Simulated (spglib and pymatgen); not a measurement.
```cif
data_In32Pt14Tb4
_chemical_formula_sum 'Tb4 In32 Pt14'
_space_group_name_H-M_alt 'Cmmm'
_space_group_IT_number 65
_space_group_name_Hall '-C 2 2'
_cell_length_a 12.36029
_cell_length_b 20.27192
_cell_length_c 4.46615
_cell_angle_alpha 90.000
_cell_angle_beta 90.000
_cell_angle_gamma 90.000
loop_
_atom_site_label
_atom_site_type_symbol
_atom_site_symmetry_multiplicity
_atom_site_Wyckoff_symbol
_atom_site_fract_x
_atom_site_fract_y
_atom_site_fract_z
_atom_site_occupancy
Tb1 Tb 4 h 0.33120 0.50000 0.50000 1
In1 In 8 p 0.13520 0.27650 0.00000 1
In2 In 4 g 0.36780 0.00000 0.00000 1
In3 In 8 q 0.36970 0.11320 0.50000 1
In4 In 8 q 0.12440 0.16280 0.50000 1
In5 In 4 i 0.00000 0.07310 0.00000 1
Pt1 Pt 8 p 0.22450 0.10890 0.00000 1
Pt2 Pt 4 j 0.50000 0.22430 0.50000 1
Pt3 Pt 2 c 0.00000 0.50000 0.50000 1
```

Task: Do the factor-group analysis of the Γ-point phonons.

Result: Point group mmm, 25 atoms in the primitive cell, 75 modes. Γ = 12Ag + 12B1g + 6B2g + 6B3g + 4Au + 9B1u + 13B2u + 13B3u. Acoustic: B1u + B2u + B3u. IR active: 8B1u + 12B2u + 12B3u. Raman active: 12Ag + 12B1g + 6B2g + 6B3g. Silent: 4Au. (Labels as in phonopy's character tables, standard setting.)

Coordinates from mp-570630 of the Materials Project (computed, not measured). By spglib and pymatgen, symprec 0.01 Å.
